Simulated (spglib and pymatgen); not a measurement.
# Bi$_{2}$Te$_{2}$Se: one structure

A powder of Bi$_{2}$Te$_{2}$Se is trigonal.

Simulated powder pattern, Cu Kα, λ = 1.54184 Å (kinematic, ideal powder, no thermal factors, no anomalous dispersion; the 18 strongest lines at most, above 1 %, up to 2θ = 90°):

```
2θ (°)  I/Imax (%)
------  ----------
8.35            18
16.75           16
23.94           11
27.66          100
32.89           19
37.13           27
41.80           39
44.28           20
45.33          8.2
50.86           19
57.13          7.9
62.52          7.4
67.88           16
68.68           17
73.04          7.5
73.25          7.7
76.33          6.9
78.06          7.9
```

**Question.** What lattice and cell parameters give these lines?

**Answer.** Centring R, a = b = 4.3219 Å, c = 31.7567 Å, α = β = 90.00°, γ = 120.00°. Lines: 8.35° (0003), 16.75° (0006), 23.94° (1 0 -1 1), 27.66° (0 1 -1 5), 32.89° (0 1 -1 8), 37.13° (1 0 -1 10), 41.80° (1 1 -2 0), 44.28° (1 0 -1 13), 45.33° (1 1 -2 6), 50.86° (2 0 -2 5), 57.13° (0 2 -2 10), 62.52° (0 2 -2 13), 67.88° (1 2 -3 5), 68.68° (1 1 -2 18), 73.04° (0 1 -1 23), 73.25° (2 1 -3 10), 76.33° (3 0 -3 0), 78.06° (2 1 -3 13). The structure behind the pattern has space group R-3m, hexagonal axes (No. 166); the lines alone need not fix it.

The structure is the DFT-relaxed one (GGA, GGA+U or r2SCAN) of Materials Project entry mp-29666. Worked out with spglib and pymatgen to 0.01 Å.
